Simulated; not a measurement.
DFT, PBE, plane waves, the program's default PAW files: diamond-structure Si, atoms displaced (Si16), 16 atoms. Basis and mesh were picked for this test and aren't claimed converged.

Input for the program:
```yaml
crystal:
  lattice:
    - [0.0, 5.431, 5.431]
    - [5.431, 0.0, 5.431]
    - [5.431, 5.431, 0.0]
  atoms:
    - { symbol: Si, position: [0.995025, 0.005053, 0.997725] }
    - { symbol: Si, position: [0.124286, 0.135512, 0.123094] }
    - { symbol: Si, position: [0.000957, 0.001413, 0.494445] }
    - { symbol: Si, position: [0.127088, 0.126812, 0.623205] }
    - { symbol: Si, position: [0.003454, 0.495258, 0.004476] }
    - { symbol: Si, position: [0.12874, 0.623627, 0.124869] }
    - { symbol: Si, position: [0.003866, 0.49332, 0.499666] }
    - { symbol: Si, position: [0.118042, 0.620004, 0.63149] }
    - { symbol: Si, position: [0.500521, 0.998685, 0.999643] }
    - { symbol: Si, position: [0.628559, 0.11867, 0.125344] }
    - { symbol: Si, position: [0.506975, 0.996905, 0.500524] }
    - { symbol: Si, position: [0.630386, 0.121198, 0.618909] }
    - { symbol: Si, position: [0.499976, 0.503741, 0.001249] }
    - { symbol: Si, position: [0.62251, 0.631872, 0.124448] }
    - { symbol: Si, position: [0.500757, 0.506045, 0.486398] }
    - { symbol: Si, position: [0.617451, 0.634674, 0.625644] }
kpoints:
  mp_grid: { grid: [4, 4, 4] }
hamiltonian:
  xc: pbe
  pseudopotentials: { kind: paw }
scf:
  occupations: { method: fixed }
output:
  forces: true
```

```bash
OMP_NUM_THREADS=32 DFT_TIMINGS=1 dft run --backend cuda --devices 1 --threads 32 --slots 1 --max-ram 600GiB --events-out run.ndjson --runs-dir run.runs --progress --plain run.yaml
```

The program reports k-points after symmetry: 36, bands at the start: 48, electrons: 64, plane waves at Γ: 6231, cutoff (eV): 420, FFT grid: 54×54×54, symmetry operations: 1.

Machine: one whole node with four NVIDIA GB200 cards and two Grace (Neoverse V2) sockets of 72 cores, of which 136 in all may be used; each card has its host threads on the socket beside it.

On 1 card, 32 host threads this takes 1.7 s. Times are medians of repeated runs, from launch to exit, start-up of the cards included. No other job ran on the node; its own services took about 4 cores, and under one core (or 1.5 %) of those that a run was pinned to. Unless noted, each process is bound to its own block of adjacent cores. The build: release build for Arm (Neoverse V2), with CUDA, one process with threads; another build can shift the numbers. Scratch files lie in a memory file system.

### Question
Speed this job up; the result has to stay within 1.0 meV/atom in energy, 10 meV/Å in forces (largest component). Keep to the same cards.

### Answer
One answer among several that fit: going from --slots 1 to --slots auto (default), one of the fastest among the values tried that keep the result.

```diff
-OMP_NUM_THREADS=32 DFT_TIMINGS=1 dft run --backend cuda --devices 1 --threads 32 --slots 1 --max-ram 600GiB --events-out run.ndjson --runs-dir run.runs --progress --plain run.yaml
+OMP_NUM_THREADS=32 DFT_TIMINGS=1 dft run --backend cuda --devices 1 --threads 32 --max-ram 600GiB --events-out run.ndjson --runs-dir run.runs --progress --plain run.yaml
```

Time: 1.7 s to 1.2 s (1.5× as fast). The largest move is in band solves (diag): 0.57 s to 0.22 s. The band solves carry the change: the iterations make 22838 against 22838 applications of H to a band, at 0.025 against 0.0095 ms of diag time each. What the program resolved moves too: eigensolver slots from 1 to 18. These two results differ by: energy equal as printed, forces (largest component) equal as printed. Others tried: --slots 4 (1.2 s); --slots 2 (1.4 s). Repeats scatter by up to 32 %. Launch, exit and the like take 0.52 s of the 1.2 s.
